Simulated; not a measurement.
Series CXY, Y = methyl, computed as singlets and as triplets. All species are isolated molecules in the gas phase. One relaxed conformer stands for each flexible species; it need not be the lowest. Strings in code marks are SMILES.

Quantity: adiabatic spin-state energy, in kcal/mol. The DFT solution of `C[C]Cl`, `C[C]C` and `[CH]C` is unstable or spin-contaminated; the geometry comes from it. HF references are unrestricted for open shells and restricted for singlets. The restricted reference of `C[C]C`, `C[C]F`, `C[C]Cl`, `C[C]S` and `[CH]C` is unstable towards unrestricted orbitals.

Level 1: frozen-core CCSD(T)/cc-pVDZ // B3LYP-D3(BJ)/def2-TZVP
Level 2: B3LYP/cc-pVTZ // B3LYP-D3(BJ)/def2-TZVP
Level 3: BLYP/cc-pVTZ // B3LYP-D3(BJ)/def2-TZVP
Level 4: PBE/cc-pVTZ // B3LYP-D3(BJ)/def2-TZVP

```
species                                        level 1  level 2  level 3  level 4
---------------------------------------------  -------  -------  -------  -------
`C[C]Cl`: multiplicity 3 minus multiplicity 1     7.54     7.87     10.1     7.26
`C[C]C`: multiplicity 3 minus multiplicity 1     -1.65     0.21     1.73    -1.42
`C[C]S`: multiplicity 3 minus multiplicity 1      17.3     18.0     20.3     18.4
`[CH]C`: multiplicity 3 minus multiplicity 1     -6.52    -4.84    -3.21    -7.03
`C[C]F`: multiplicity 3 minus multiplicity 1      18.2     18.2     19.8     16.7
```
